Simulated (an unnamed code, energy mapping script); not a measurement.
**CsEuO2: energy mapping under LDA+U (6.6 eV) (isotropic strain to volume × 0.97)**

How strongly do the moments of CsEuO2 couple under LDA+U (6.6 eV)? The plan is to run several orders and fit a Heisenberg model.

Method: LDA with U = 6.6 eV on Eu f, ortho-atomic projectors; plane waves, U on orthogonalised atomic orbitals unless named otherwise, collinear spin, no spin–orbit coupling, in the unnamed code.

## (1) The starting structure

It takes space group R-3m (No. 166, trigonal). Conventional cell: a = 3.608 Å, b = 3.608 Å, c = 20.500 Å, α = 90.00°, β = 90.00°, γ = 120.00°. Nearest to Cs lie 6 O at 3.09 Å. Eu has 6 O at 2.37 Å nearest. Nearest to O lie 3 Eu at 2.37 Å and 3 Cs at 3.09 Å. invented: RbGdSe2 (R-3m) with O for Se, Eu for Gd, Cs for Rb. Farther neighbours and most contacts between anions are not listed.

This cell was built for the study (invented: RbGdSe2 (R-3m) with O for Se, Eu for Gd, Cs for Rb), not taken from an experiment; the compound need not form in this structure.

A spin of about 6 μB marks Eu³⁺ (4f⁶), whose orbital moment cancels the spin once spin–orbit coupling acts (J = 0), so a spin-only order is wrong in kind for the real crystal.

The parent cell was relaxed beforehand in the unnamed code under PBE with U = 6.9 eV on Eu f, ortho-atomic projectors, from parallel moments.

This cell differs from the relaxed one by: isotropic strain to volume × 0.97. Atoms follow the cell and are not relaxed.

The U corrects the self-interaction that lets semilocal functionals spread d and f electrons too far. Its value here is typed, not computed.

## (2) Seed run in the crystal's own cell

A corrected shell can settle in several orbital fillings. One parallel run, with an occupation width a fifth wider than the orders use, therefore is to supply the occupation matrices. All orders start from them.

The input, input.yaml:

```yaml
crystal:
  lattice:
    - [1.8039136039, 1.0414901475, 6.8333848321]
    - [-1.8039136039, 1.0414901475, 6.8333848321]
    - [0.0, -2.0829798673, 6.8333848974]
  atoms:
    - { symbol: Cs, position: [0.0, 0.0, 0.0] }
    - { symbol: Eu, position: [0.5, 0.5, 0.5], spin: 7.0 }
    - { symbol: O, position: [0.222267276, 0.222267276, 0.222267276] }
    - { symbol: O, position: [0.777732724, 0.777732724, 0.777732724] }
magnetization:
  spin_polarized: true
kpoints:
  mp_grid: { grid: [8, 8, 8] }
hamiltonian:
  xc: lda
  hubbard:
    sites: [{ species: Eu, l: f, u_eff: 6.6 }]
    projectors: ortho-atomic
scf:
  occupations: { method: fermi_dirac, width: 0.036 }
output:
  eigenvalues: true
```

Command:

```
> dft run input.yaml --threads 4 --pin off --max-ram 8192MiB --backend cpu --events-out ev --progress --plain --runs-dir out
```

Numbers of over 12 decimals in the logs are rounded to 6 here.

What it wrote:

```text
basis.fft_grid_basis auto: the FFT boxes are laid along the combinations [[1, 0, -1], [0, 1, -1], [0, 0, 1]] of the cell's own vectors, 3.608, 3.608 and 7.144 Å long. The dense box has 25×25×48 points. Along the cell's own vectors, as sized, it would have 48×48×48, 3.69 times as many. Of the 12 symmetry operations that the crystal satisfies within crystal.symmetry.tolerance (time reversal apart; of a slab, those that [...]
Engine: dft, aarch64-unknown-linux-gnu
Pseudopotentials: kind: paw
Pseudopotential: Cs, paw, valence charge 9, recommended cutoff 420 eV (normal), Cs.paw
Pseudopotential: Eu, paw, valence charge 17, recommended cutoff 420 eV (normal), Eu.paw
Pseudopotential: O, paw, valence charge 6, recommended cutoff 420 eV (normal), O.paw
Functional definition: SPW92
  exchange = slater_x
  correlation = pw_c
Crystal: 4 atoms, lattice volume = 77.030 Å³
Basis set: ecut = 420 eV, 1475 PW (Γ), FFT grids on a1−a3, a2−a3, a3
Bands: 31, of which v1, the nominal top of the filled ones, is band 19 counted from 1 (18 counted from 0)
Symmetry: 12 space group operations
Space group: R-3m (ITA 166), of the structure as read, at distance tolerance 4.3e-5 Å
Magnetic group: BNS 166.97 (UNI 1327), of the structure as read, at distance tolerance 4.3e-5 Å
k-points: 65 of 512
Non-local potential: Cs, projectors of the file, l = 0: 3, l = 1: 2, l = 2: 2, l = 3: 2
Non-local potential: Eu, projectors of the file, l = 0: 3, l = 1: 2, l = 2: 2, l = 3: 3
Non-local potential: O, projectors of the file, l = 0: 2, l = 1: 2, l = 2: 1
PAW form: soft (Blöchl's): semilocal exchange-correlation on the pseudo side does not see the compensation charge
PAW frozen core: Cs, regenerated for the run's functional, and the local potential with it (the file was generated under x = pbe(κ = 0.804, μ = 0.219515), c = pbe(β = 0.066725))
PAW frozen core: Eu, regenerated for the run's functional, and the local potential with it (the file was generated under x = pbe(κ = 0.804, μ = 0.219515), c = pbe(β = 0.066725))
PAW frozen core: O, regenerated for the run's functional, and the local potential with it (the file was generated under x = pbe(κ = 0.804, μ = 0.219515), c = pbe(β = 0.066725))
PAW one-centre angular grid: Cs, 194 points (default); XC on 64 Gauss nodes
PAW one-centre angular grid: Eu, 590 points (default); XC on 64 Gauss nodes
PAW one-centre angular grid: O, 110 points (default); XC on 64 Gauss nodes
Initial density: superposition of atomic densities (chi_scale 0.1, normalization cell, long waves kept (reshape's long-wave potential 0.29 eV rms))
Initial wavefunctions: pseudopotential atomic-orbital guess
Functional: x = slater, c = lda
[...]
SCF iter   6: F=—  HF=-15184.638219 eV  |F-HF|=—  |Δ(HF+E_count)|=   5.73e-5  Δρ=2.34e-4 (↑2.34e-4 ↓8.14e-5)  dr2=3.46e-5  dr2_m=1.12e-5  M=6.000 μB ∫|m|=6.250 μB  β_m=0.80  ethr=4.37e-7  ⟨swp⟩=2.0  Hψ=5773  notcnv=0  defer=161
SCF iter   7: F=—  HF=-15184.638249 eV  |F-HF|=—  |Δ(HF+E_count)|=   3.01e-5  Δρ=4.25e-5 (↑4.25e-5 ↓2.69e-5)  dr2=6.30e-7  dr2_m=5.68e-7  M=6.000 μB ∫|m|=6.252 μB  β_m=0.90  ethr=9.12e-8  ⟨swp⟩=2.0  Hψ=6206  notcnv=0  defer=161
SCF iter   8: F=—  HF=-15184.638259 eV  |F-HF|=—  |Δ(HF+E_count)|=   9.56e-6  Δρ=2.36e-5 (↑2.36e-5 ↓1.82e-5)  dr2=3.31e-7  dr2_m=1.63e-7  M=6.000 μB ∫|m|=6.253 μB  β_m=0.95  ethr=2.63e-10  ⟨swp⟩=7.8  Hψ=19827  notcnv=0
SCF iter   9: F=—  HF=-15184.638262 eV  |F-HF|=—  |Δ(HF+E_count)|=   3.19e-6  Δρ=2.04e-5 (↑2.04e-5 ↓6.92e-6)  dr2=2.40e-7  dr2_m=1.08e-7  M=6.000 μB ∫|m|=6.253 μB  β_m=0.97  ethr=8.72e-10  ⟨swp⟩=2.4  Hψ=6385  notcnv=0
SCF iter  10: F=-15184.638262 eV  HF=-15184.638262 eV  |F-HF|=2.00e-10  |Δ(HF+E_count)|=   3.24e-7  Δρ=1.94e-6 (↑1.78e-6 ↓1.94e-6)  dr2=2.83e-9  dr2_m=1.29e-9  M=6.000 μB ∫|m|=6.252 μB  ethr=2.63e-10  ⟨swp⟩=2.9  Hψ=14827  notcnv=0
SCF 1 converged in 10 iterations: F = -15184.638262 eV  dr2 = 2.83e-9
[...]
SCF converged after 32 iterations (22 of them in the search for the orbital order of the open f shells)
Magnetization: 6.0000 μB (22.0000 up, 16.0000 down)
Absolute magnetization: 6.2525 μB (∫|ρ↑−ρ↓|, with the PAW one-centre terms)
Spin contamination: 0.0317 ħ² per cell (⟨S²⟩ above its minimum at these occupations)
Per-site moments (μB) at R_I (Å): [(-0.000451605, 1.272945), (5.918961, 0.979459), (-0.057593, 0.979459), (-0.057593, 0.979459)]
Free energy (F): -15184.638262 eV
Harris-Foulkes:  -15184.638262 eV  (|F-HF|=2.00e-10)
Internal energy: -15184.638262 eV  (E = F + TS)
E sigma→0 (E₀):  -15184.638262 eV
Fermi energy:    9.819110 eV
--- Per-component energies (eV) ---
  E_band       = -35.428157
  E_kinetic    = 862.013837
  E_local      = -3365.334143  (includes V_loc(G=0)·N_el)
  E_nonlocal   = 566.038495
  E_hartree    = 1371.304786
  E_xc         = -506.037705
  E_vxc        = -531.528708  (∫ρ·V_xc dr)
  E_hubbard    = 0.497684  (on-site DFT+U / exact-exchange correction)
  E_vhub       = -19.297693  (the Hubbard potential's part of the band-sum identity)
  E_paw        = -11361.057799  (= ΣΔE_a)
  E_vpaw       = -289.934566  (= ΣTr[D̂ρ^β])
  E_aug_tail   = 0.004932  (compensation charges beyond the density's cutoff)
  E_ewald      = -2753.667635
  E_core_change = 1.599288  (= ΣΔE_core)
  E_smearing   = -0.000000  (= −TS)
  E_closure    = -0.000000  (closes the sum)
  Σ components = -15184.638262   (vs F -15184.638262, Δ=0.00e0)
--- Band table (eV; the first three rows and the last of 130) ---
  k-point 0 ↑: bands = [... 15 lower, 4.6864, 6.4533, 6.7923, 6.7923, 8.5679, 9.0468, 9.0468, 10.9177, ... 8 higher]
  k-point 1 ↑: bands = [... 15 lower, 4.6897, 6.6987, 6.9408, 6.9981, 8.4717, 8.5847, 8.9053, 10.8846, ... 8 higher]
  k-point 2 ↑: bands = [... 15 lower, 4.7054, 6.9609, 7.2295, 7.2365, 8.0360, 8.4292, 8.6513, 10.8164, ... 8 higher]
  k-point 64 ↓: bands = [... 15 lower, 8.5304, 12.5068, 14.4906, 14.7925, 15.2711, 15.2956, 15.2956, 15.3830, ... 8 higher]
Occupation matrices written to <dir>
```

It took 30 s on 4 threads of Arm Neoverse V2, shared host; peak memory 0.59 GiB; 1.8 min of CPU time.

Reading the cycles: dr2 is the Hartree energy of the density residual (eV), the measure of convergence; HF is the Harris–Foulkes estimate of the energy, which meets the free energy F at convergence.

Read from the output:

```yaml
final_state: ferromagnetic
electrons_in_the_corrected_shells: 6.149 e
largest_moment: 5.919 μB
```

## (3) Parallel start in cell A (8 atoms)

The parallel order is the zero of energy for this cell and mesh.

The input, input.yaml:

```yaml
crystal:
  lattice:
    - [-3.6078272078, 0.0, 0.0]
    - [0.0, 6.2489400295, -1.307e-07]
    - [1.8039136039, -1.0414901475, -6.8333848321]
  atoms:
    - { symbol: Cs, position: [0.0, 0.0, 0.0] }
    - { symbol: Cs, position: [0.5, 0.5, 0.0] }
    - { symbol: Eu, position: [0.25, 0.75, 0.5], spin: 7.0 }
    - { symbol: Eu, position: [0.75, 0.25, 0.5], spin: 7.0 }
    - { symbol: O, position: [0.666599086, 0.888866362, 0.333198172] }
    - { symbol: O, position: [0.166599086, 0.388866362, 0.333198172] }
    - { symbol: O, position: [0.833400914, 0.611133638, 0.666801828] }
    - { symbol: O, position: [0.333400914, 0.111133638, 0.666801828] }
magnetization:
  spin_polarized: true
kpoints:
  mp_grid: { grid: [7, 4, 7] }
hamiltonian:
  xc: lda
  hubbard:
    sites:
      - { species: Eu, l: f, u_eff: 6.6 }
      - { site: 2, l: f, u_eff: 6.6, starting_ns: [{ spin: up, occupation_matrix: eu2_major }, { spin: down, occupation_matrix: eu2_minor }] }
      - { site: 3, l: f, u_eff: 6.6, starting_ns: [{ spin: up, occupation_matrix: eu2_major }, { spin: down, occupation_matrix: eu2_minor }] }
    projectors: ortho-atomic
    occupation_matrices:
      eu2_major:
        matrix:
          - [0.547, 0.0, 0.0, 0.0, 0.0, 0.0, -0.454]
          - [0.0, 0.999, 0.0, 0.0, 0.0, 0.0, 0.0]
          - [0.0, 0.0, 0.999, 0.0, 0.0, 0.0, 0.0]
          - [0.0, 0.0, 0.0, 0.999, 0.0, 0.0, 0.0]
          - [0.0, 0.0, 0.0, 0.0, 0.999, 0.0, 0.0]
          - [0.0, 0.0, 0.0, 0.0, 0.0, 0.999, 0.0]
          - [-0.454, 0.0, 0.0, 0.0, 0.0, 0.0, 0.543]
      eu2_minor:
        matrix:
          - [0.009, 0.0, 0.0, 0.0, 0.0, 0.0, 0.011]
          - [0.0, 0.005, 0.0, 0.0, -0.002, 0.0, 0.0]
          - [0.0, 0.0, 0.005, -0.002, 0.0, 0.0, 0.0]
          - [0.0, 0.0, -0.002, 0.012, 0.0, 0.0, 0.0]
          - [0.0, -0.002, 0.0, 0.0, 0.012, 0.0, 0.0]
          - [0.0, 0.0, 0.0, 0.0, 0.0, 0.006, 0.0]
          - [0.011, 0.0, 0.0, 0.0, 0.0, 0.0, 0.015]
scf:
  occupations: { method: fermi_dirac, width: 0.03 }
output:
  eigenvalues: true
```

What it wrote:

```text
[...]
Crystal: 8 atoms, lattice volume = 154.059 Å³
Basis set: ecut = 420 eV, 2963 PW (Γ)
Bands: 54, of which v1, the nominal top of the filled ones, is band 38 counted from 1 (37 counted from 0)
Symmetry: 8 space group operations
[...]
k-points: 60 of 196
[...]
Starting moments: Σ|m| = 14 μB on 2 of 8 sites
[...]
SCF iter   1: F=—  HF=-30369.791503 eV  |F-HF|=—  |Δ(HF+E_count)|=         —  Δρ=1.77e-1 (↑1.35e-1 ↓1.77e-1)  dr2=2.10e1  dr2_m=3.33e1  M=11.805 μB ∫|m|=12.581 μB  β_m=1.00  ethr=3.10e-3  ⟨swp⟩=17.0  Hψ=50656  notcnv=0  defer=4
[...]
SCF iter   8: F=—  HF=-30369.100203 eV  |F-HF|=—  |Δ(HF+E_count)|=   1.76e-1  Δρ=9.55e-4 (↑9.55e-4 ↓7.38e-4)  dr2=1.29e-3  dr2_m=4.89e-4  M=12.000 μB ∫|m|=12.505 μB  β_m=0.30  ethr=7.41e-6  ⟨swp⟩=4.0  Hψ=13877  notcnv=0  defer=610
[...]
spin-set hold released at iteration 8 (site moments contracting): the magnetisation degrees of freedom join the quasi-Newton model from the next iteration; the mixer history was flushed
SCF iter   9: F=—  HF=-30369.187722 eV  |F-HF|=—  |Δ(HF+E_count)|=   8.75e-2  Δρ=9.72e-4 (↑9.72e-4 ↓6.31e-4)  dr2=5.81e-4  dr2_m=7.01e-4  M=12.000 μB ∫|m|=12.502 μB  β_m=0.64  ethr=1.70e-6  ⟨swp⟩=4.2  Hψ=13696  notcnv=0  defer=619
[...]
SCF iter  17: F=-30369.276597 eV  HF=-30369.276597 eV  |F-HF|=2.27e-8  |Δ(HF+E_count)|=   2.60e-8  Δρ=2.82e-6 (↑2.82e-6 ↓2.07e-6)  dr2=3.11e-8  dr2_m=1.21e-9  M=12.000 μB ∫|m|=12.505 μB  ethr=5.26e-12  ⟨swp⟩=1.6  Hψ=18737  notcnv=0
SCF 1 converged in 17 iterations: F = -30369.276597 eV  dr2 = 3.11e-8
[...]
SCF converged after 17 iterations
an eigenvalue changed by more than its tolerance at an iteration that met the thresholds in force, so the SCF went on 2 times, its first undamped step at iteration 16: the last check found none over its tolerance
Magnetization: 12.0000 μB (44.0000 up, 32.0000 down)
Absolute magnetization: 12.5049 μB (∫|ρ↑−ρ↓|, with the PAW one-centre terms)
[...]
Per-site moments (μB) at R_I (Å): [(-0.000452419, 1.272945), (-0.000452419, 1.272945), (5.918969, 0.979459), (5.918969, 0.979459), (-0.057592, 0.979459), (-0.057592, 0.979459), (-0.057592, 0.979459), (-0.057592, 0.979459)]
Free energy (F): -30369.276597 eV
[...]
Internal energy: -30369.276597 eV  (E = F + TS)
E sigma→0 (E₀):  -30369.276597 eV
Fermi energy:    9.829193 eV
[...]
--- Specified on-site occupations, and those of the state reported ---
  electrons in the specified blocks: 12.2980 specified, 12.2989 found
  site 3 (l=f) ↓: largest change of an orbital's occupation 0.0005; electrons 0.0640 specified, 0.0635 found; spectral distance 0.0008
[...]
site 3 (l=f) ↑: largest change of an orbital's occupation 0.0004; electrons 6.0850 specified, 6.0859 found; spectral distance 0.0009
[...]
--- Band table (eV; the first three rows and the last of 120) ---
  k-point 0 ↑: bands = [... 34 lower, 6.7923, 6.7923, 7.3680, 7.6246, 7.9907, 8.1957, 8.5679, 8.5789, ... 12 higher]
  k-point 1 ↑: bands = [... 34 lower, 6.8004, 6.8004, 7.3360, 7.5721, 8.0114, 8.3277, 8.4580, 8.6111, ... 12 higher]
  k-point 2 ↑: bands = [... 34 lower, 6.8190, 6.8190, 7.2692, 7.4470, 8.1044, 8.1926, 8.5386, 8.6786, ... 12 higher]
  k-point 59 ↓: bands = [... 34 lower, 13.8941, 14.2810, 14.4409, 14.4889, 14.6861, 14.7061, 15.3150, 15.3253, ... 12 higher]
Occupation matrices written to <dir>
```

The job ended after 47 s (4 threads; peak memory 1.1 GiB; 2.8 min of CPU time).

Spin moment in the sphere by atom:

| atom | spin moment in the sphere (μB) |
| --- | --- |
| Cs1 | 0.00 |
| Cs2 | 0.00 |
| Eu3 | 5.92 |
| Eu4 | 5.92 |
| O5 | -0.06 |
| O6 | -0.06 |
| O7 | -0.06 |
| O8 | -0.06 |

The run ends ferromagnetic.

## (4) Order 2: compensated +−, cell A of 8 atoms

This order reverses 4 of the 6 neighbours at 3.61 Å, 4 of the 6 neighbours at 6.25 Å and 2 of the 6 neighbours at 7.14 Å, counted for an average magnetic atom.

Edit input.yaml of step 3 so:

```diff
@@ -9,3 +9,3 @@
     - { symbol: Eu, position: [0.25, 0.75, 0.5], spin: 7.0 }
-    - { symbol: Eu, position: [0.75, 0.25, 0.5], spin: 7.0 }
+    - { symbol: Eu, position: [0.75, 0.25, 0.5], spin: -7.0 }
     - { symbol: O, position: [0.666599086, 0.888866362, 0.333198172] }
@@ -24,3 +24,3 @@
       - { site: 2, l: f, u_eff: 6.6, starting_ns: [{ spin: up, occupation_matrix: eu2_major }, { spin: down, occupation_matrix: eu2_minor }] }
-      - { site: 3, l: f, u_eff: 6.6, starting_ns: [{ spin: up, occupation_matrix: eu2_major }, { spin: down, occupation_matrix: eu2_minor }] }
+      - { site: 3, l: f, u_eff: 6.6, starting_ns: [{ spin: up, occupation_matrix: eu2_minor }, { spin: down, occupation_matrix: eu2_major }] }
     projectors: ortho-atomic
```

What it wrote:

```text
[...]
Crystal: 8 atoms, lattice volume = 154.059 Å³
Basis set: ecut = 420 eV, 2963 PW (Γ)
Bands: 54, of which v1, the nominal top of the filled ones, is band 38 counted from 1 (37 counted from 0)
Symmetry: 4 space group operations
[...]
k-points: 60 of 196
[...]
Starting moments: Σ|m| = 14 μB on 2 of 8 sites
Starting magnetic order: antiferromagnet; a translation exchanges its spin sublattices: spin-degenerate at every k-point
[...]
the translation (0.5, 0.5, 0) carries every atom to within crystal.symmetry.tolerance of an atom of its element with the starting moment reversed, but both spin channels are solved: the dense FFT box has an odd point count along it
SCF iter   1: F=—  HF=-30370.002438 eV  |F-HF|=—  |Δ(HF+E_count)|=         —  Δρ=1.58e-1 (↑1.58e-1 ↓1.58e-1)  dr2=2.01e1  dr2_m=3.36e1  M=0.000 μB ∫|m|=12.364 μB  β_m=1.00  ethr=3.10e-3  ⟨swp⟩=12.6  Hψ=44535  notcnv=0  defer=364
[...]
SCF iter  10: F=—  HF=-30369.231456 eV  |F-HF|=—  |Δ(HF+E_count)|=   4.19e-2  Δρ=4.71e-4 (↑4.71e-4 ↓4.71e-4)  dr2=4.27e-5  dr2_m=2.99e-4  M=0.000 μB ∫|m|=12.348 μB  β_m=0.30  ethr=4.29e-7  ⟨swp⟩=2.1  Hψ=10236  notcnv=0  defer=1283
[...]
spin-set hold released at iteration 10 (settled: charge residual and site-moment steps within their bounds): the magnetisation degrees of freedom join the quasi-Newton model from the next iteration; the mixer history was flushed
SCF iter  11: F=—  HF=-30369.252258 eV  |F-HF|=—  |Δ(HF+E_count)|=   2.08e-2  Δρ=4.59e-4 (↑4.59e-4 ↓4.59e-4)  dr2=3.15e-5  dr2_m=2.89e-4  M=0.000 μB ∫|m|=12.347 μB  β_m=0.64  ethr=5.61e-8  ⟨swp⟩=3.1  Hψ=13028  notcnv=0  defer=1283
[...]
SCF iter  18: F=-30369.273456 eV  HF=-30369.273456 eV  |F-HF|=6.52e-8  |Δ(HF+E_count)|=   2.45e-7  Δρ=1.73e-6 (↑1.58e-6 ↓1.73e-6)  dr2=3.29e-9  dr2_m=1.68e-9  M=0.000 μB ∫|m|=12.347 μB  ethr=4.37e-11  ⟨swp⟩=3.4  Hψ=15301  notcnv=0
SCF 1 converged in 18 iterations: F = -30369.273456 eV  dr2 = 3.29e-9
[...]
SCF converged after 18 iterations
Magnetization: 0.0000 μB (38.0000 up, 38.0000 down)
Absolute magnetization: 12.3500 μB (∫|ρ↑−ρ↓|, with the PAW one-centre terms)
[...]
Per-site moments (μB) at R_I (Å): [(-3.413039958518239e-8, 1.272945), (-3.4130399890879866e-8, 1.272945), (5.915397, 0.979459), (-5.915395, 0.979459), (-0.018992, 0.979459), (0.018991, 0.979459), (-0.018992, 0.979459), (0.018991, 0.979459)]
Free energy (F): -30369.273456 eV
[...]
Internal energy: -30369.273456 eV  (E = F + TS)
E sigma→0 (E₀):  -30369.273456 eV
Fermi energy:    9.751716 eV
[...]
--- Specified on-site occupations, and those of the state reported ---
  electrons in the specified blocks: 12.2980 specified, 12.2953 found
[...]
--- Band table (eV; the first three rows and the last of 120) ---
  k-point 0 ↑: bands = [... 34 lower, 8.4565, 8.5924, 8.8325, 8.8531, 10.7933, 12.0122, 12.4146, 13.1366, ... 12 higher]
  k-point 1 ↑: bands = [... 34 lower, 8.4817, 8.4858, 8.8195, 8.8426, 10.7921, 11.8299, 12.4646, 13.2755, ... 12 higher]
  k-point 2 ↑: bands = [... 34 lower, 8.4872, 8.5430, 8.7912, 8.8219, 10.7957, 11.5416, 12.5206, 13.6669, ... 12 higher]
  k-point 59 ↓: bands = [... 34 lower, 8.2467, 8.4549, 8.4686, 8.5897, 10.7149, 11.6377, 11.9279, 13.6489, ... 12 higher]
Occupation matrices written to <dir>
```

The job ended after 38 s (4 threads; peak memory 1.2 GiB).

Spin moment in the sphere by atom:

| atom | spin moment in the sphere (μB) |
| --- | --- |
| Cs1 | 0.00 |
| Cs2 | 0.00 |
| Eu3 | 5.92 |
| Eu4 | -5.92 |
| O5 | -0.02 |
| O6 | 0.02 |
| O7 | -0.02 |
| O8 | 0.02 |

The run ends antiferromagnetic, 1.57 meV a magnetic atom above the parallel order of its cell.

(Part 1 of 2 ends here.)

[Logs and program files are shortened in this print: banners, set-up blocks, solver, clock and traceback lines can be left out without a mark of their own.]

[Logs are printed without paths, hosts, clocks, repeated set-up lines and the standing remarks that a program may print on its own settings, such as how far it seeks lower states.]

[Hosts, paths, dates, database ids (printed as entryN), source tags and the programs' standing remarks are cut or masked in the printed files.]

[Where a cell is said to come from a database of computed structures, the database is the Materials Project.]
